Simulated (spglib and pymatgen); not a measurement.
Space group Fm-3m (No. 225); a = b = c = 8.750 Å, α = β = γ = 90.00°

```tsv
atom	site	symmetry	x	y	z
Cs	8c	-43m	0.2500	0.2500	0.2500
Na	4b	m-3m	0.5000	0.5000	0.5000
Al	4a	m-3m	0.0000	0.0000	0.0000
F	24e	4m.m	0.0000	0.0000	0.2128
```

Problem. Decompose the zone-centre vibrations into irreducible representations and say which are IR or Raman active.

Solution. Point group m-3m, 10 atoms in the primitive cell, 30 modes. Γ = A1g + Eg + T1g + 2T2g + 5T1u + T2u. Acoustic: T1u. IR active: 4T1u. Raman active: A1g + Eg + 2T2g. Silent: T1g + T2u. (Labels as in phonopy's character tables, standard setting.)

Problem. Can this crystal be polar, piezoelectric or chiral, and how many independent tensor components has it?

Solution. 
- Point group = m-3m
- Centre of inversion = yes
- Chiral (Sohncke) group = no
- Spontaneous polarisation = forbidden
- Dielectric tensor = 1 independent; non-zero ε11, ε22, ε33
- Piezoelectric tensor = all zero
- Elastic tensor = 3 independent; non-zero C11, C12, C13, C22, C23, C33, C44, C55, C66

(Cartesian frame: a along x, b in the xy plane; Voigt indices.)

Coordinates from mp-1112569 of the Materials Project (computed, not measured). Analysis: spglib and pymatgen, 0.01 Å.
